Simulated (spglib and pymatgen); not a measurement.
Space group Pnma (No. 62); a = 10.1866 Å, b = 3.6227 Å, c = 11.1264 Å, α = 90.00°, β = 90.00°, γ = 90.00°

```tsv
atom	site	symmetry	x	y	z
Tm	4c	.m.	0.1197	0.2500	0.7248
Tm	4c	.m.	0.1353	0.2500	0.0566
Ti	4c	.m.	0.1701	0.2500	0.3831
O	4c	.m.	0.0051	0.7500	0.1056
O	4c	.m.	0.4997	0.2500	0.1531
O	4c	.m.	0.2256	0.2500	0.5462
O	4c	.m.	0.2368	0.7500	0.3857
O	4c	.m.	0.2519	0.2500	0.2295
```

Decompose the zone-centre vibrations into irreducible representations and say which are IR or Raman active.

Point group mmm, 32 atoms in the primitive cell, 96 modes. Γ = 16Ag + 8B1g + 16B2g + 8B3g + 8Au + 16B1u + 8B2u + 16B3u. Acoustic: B1u + B2u + B3u. IR active: 15B1u + 7B2u + 15B3u. Raman active: 16Ag + 8B1g + 16B2g + 8B3g. Silent: 8Au. (Labels as in phonopy's character tables, standard setting.)

Coordinates from mp-752579 of the Materials Project (computed, not measured). (spglib and pymatgen; tolerance 0.01 Å.)
